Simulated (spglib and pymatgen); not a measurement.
**LaAlNi structure problem**

```yaml
crystal:
  lattice:
    - [7.16033, 0.00000, 0.00000]
    - [0.00000, 4.19575, 0.00000]
    - [0.00000, 0.00000, 15.88125]
  atoms:
    - { symbol: La, position: [0.64427, 0.25000, 0.56131] }
    - { symbol: La, position: [0.35573, 0.75000, 0.43869] }
    - { symbol: La, position: [0.85573, 0.75000, 0.06131] }
    - { symbol: La, position: [0.14427, 0.25000, 0.93869] }
    - { symbol: La, position: [0.51186, 0.25000, 0.77700] }
    - { symbol: La, position: [0.48814, 0.75000, 0.22300] }
    - { symbol: La, position: [0.98814, 0.75000, 0.27700] }
    - { symbol: La, position: [0.01186, 0.25000, 0.72300] }
    - { symbol: Al, position: [0.67321, 0.25000, 0.35509] }
    - { symbol: Al, position: [0.32679, 0.75000, 0.64491] }
    - { symbol: Al, position: [0.82679, 0.75000, 0.85509] }
    - { symbol: Al, position: [0.17321, 0.25000, 0.14491] }
    - { symbol: Al, position: [0.50902, 0.25000, 0.05951] }
    - { symbol: Al, position: [0.49098, 0.75000, 0.94049] }
    - { symbol: Al, position: [0.99098, 0.75000, 0.55951] }
    - { symbol: Al, position: [0.00902, 0.25000, 0.44049] }
    - { symbol: Ni, position: [0.70027, 0.25000, 0.92723] }
    - { symbol: Ni, position: [0.29973, 0.75000, 0.07277] }
    - { symbol: Ni, position: [0.79973, 0.75000, 0.42723] }
    - { symbol: Ni, position: [0.20027, 0.25000, 0.57277] }
    - { symbol: Ni, position: [0.76969, 0.25000, 0.17998] }
    - { symbol: Ni, position: [0.23031, 0.75000, 0.82002] }
    - { symbol: Ni, position: [0.73031, 0.75000, 0.67998] }
    - { symbol: Ni, position: [0.26969, 0.25000, 0.32002] }
```

Problem. Give the reciprocal lattice vectors (with 2π) and the volume of the Brillouin zone.

Solution. rows in 1/Å:
```
0.8775  0.0000  0.0000
0.0000  1.4975  0.0000
0.0000  0.0000  0.3956
```

Zone volume 0.5199 Å⁻³.

Problem. How many irreducible k-points remain of a Γ-centred 3×5×2 mesh, with time reversal?

Solution. 12 of 30.

Coordinates from mp-1211364 of the Materials Project (computed, not measured). Worked out with spglib and pymatgen to 0.01 Å.
